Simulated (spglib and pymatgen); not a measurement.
A powder of Sc2BC2 is tetragonal.

Simulated powder pattern, Cu Kα1, λ = 1.54056 Å (kinematic, ideal powder, no thermal factors, no anomalous dispersion; the 18 strongest lines at most, above 1 %, up to 2θ = 90°):

| 2θ (°) | I/Imax (%) |
|---|---|
| 16.60 | 19 |
| 27.97 | 27 |
| 33.57 | 34 |
| 36.89 | 92 |
| 38.07 | 100 |
| 41.79 | 7.3 |
| 51.34 | 12 |
| 51.65 | 34 |
| 54.93 | 29 |
| 57.80 | 2.5 |
| 62.76 | 6.2 |
| 65.67 | 21 |
| 65.94 | 15 |
| 67.49 | 7.4 |
| 68.01 | 27 |
| 78.51 | 12 |
| 81.42 | 8.1 |
| 87.18 | 5.1 |

Task: What lattice and cell parameters give these lines?

Result: Centring I, a = b = 3.340 Å, c = 10.669 Å, α = β = γ = 90.00°. Lines: 16.60° (002), 27.97° (101), 33.57° (004), 36.89° (103), 38.07° (110), 41.79° (112), 51.34° (006), 51.65° (114), 54.93° (200), 57.80° (202), 62.76° (211), 65.67° (116), 65.94° (204), 67.49° (107), 68.01° (213), 78.51° (206), 81.42° (220), 87.18° (109). The structure behind the pattern has space group I4/mmm (No. 139); the lines alone need not fix it.

Structure: Materials Project mp-10343, relaxed with DFT. (spglib and pymatgen; tolerance 0.01 Å.)
